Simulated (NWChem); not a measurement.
```tsv
	SMILES	formula	geometry optimised at
A	c1[nH]ncc1	C3H4N2	PBE0/def2-SVP
B	[SiH3][SiH]	Si2H4, singlet	PBE0/def2-SVP
C	c1c[nH]cn1	C3H4N2	PBE0/def2-SVP
D	N#C/N=C/C	C3H4N2	PBE0/def2-SVP
```

Q: Rank by dipole moment, lowest first, as NWChem gives it at PW6B95/def2-TZVP.

A: B (0.31 D), A (2.28 D), C (3.74 D), D (5.51 D)
